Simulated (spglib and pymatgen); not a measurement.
An unreduced description of a crystal follows.

```
CELL_PARAMETERS angstrom
      4.30193    -2.48372    15.48545
      4.30193     2.48372     7.74272
      0.00000     9.93487     7.74272
ATOMIC_POSITIONS crystal
  Li 0.23958 0.44180 0.64454
  Li 0.58228 0.01530 0.38564
  Li 0.10318 0.09600 0.97474
  Li 0.98068 0.56120 0.04294
  Li 0.36208 0.97660 0.57634
  Li 0.76048 0.52250 0.23364
  Mo 0.46172 0.47857 0.45481
  Mo 0.88105 0.05924 0.16448
  Mo 0.86698 0.07330 0.65744
  Mo 0.47578 0.46450 0.96184
  O  0.93128 0.95040 0.51664
  O  0.81598 0.71980 0.16124
  O  0.97918 0.56560 0.30764
  O  0.87268 0.72170 0.86254
  O  0.82738 0.15250 0.80654
  O  0.56928 0.98410 0.56314
  O  0.16038 0.67080 0.16524
  O  0.47578 0.12670 0.15054
  O  0.13798 0.17970 0.77314
  O  0.77348 0.55370 0.05614
  O  0.36358 0.97220 0.31164
  O  0.58368 0.54480 0.11944
  O  0.18238 0.86700 0.45404
  O  0.57088 0.16210 0.70714
  O  0.47008 0.81610 0.75674
  O  0.75908 0.99300 0.49984
  O  0.05128 0.61120 0.44304
  O  0.86698 0.41110 0.46874
  O  0.52678 0.81800 0.45804
  O  0.29148 0.92660 0.17624
  O  0.51538 0.38530 0.81274
  O  0.20478 0.35810 0.84614
  O  0.77188 0.37570 0.91214
  O  0.41148 0.58740 0.10264
  P  0.96558 0.68470 0.55894
  P  0.37718 0.85310 0.06034
  P  0.96278 0.39190 0.35034
  P  0.67558 0.96910 0.85454
  P  0.66718 0.56870 0.76474
  P  0.37998 0.14590 0.26894
```

**Question.** Reduce this cell to its standard setting and name the space group.

**Answer.** Trigonal, point group -3, Pearson symbol hR40; the primitive cell holds 40 atoms. Sites, in one of the equivalent choices of origin:

Space group R-3, hexagonal axes (No. 148); a = b = 8.6039 Å, c = 23.2282 Å, α = β = 90.00°, γ = 120.00°

| atom | site | symmetry | x | y | z |
|---|---|---|---|---|---|
| Li | 18f | 1 | 0.2868 | 0.3148 | 0.0481 |
| Mo | 6c | 3. | 0.0000 | 0.0000 | 0.3478 |
| Mo | 6c | 3. | 0.0000 | 0.0000 | 0.1452 |
| P | 18f | 1 | 0.3729 | 0.0415 | 0.0822 |
| O | 18f | 1 | 0.4165 | 0.1790 | 0.0306 |
| O | 18f | 1 | 0.0562 | 0.2216 | 0.0882 |
| O | 18f | 1 | 0.0949 | 0.5277 | 0.0642 |
| O | 18f | 1 | 0.2009 | 0.1946 | 0.1966 |

Structure: Materials Project mp-27003, relaxed with DFT. (spglib and pymatgen; tolerance 0.01 Å.)
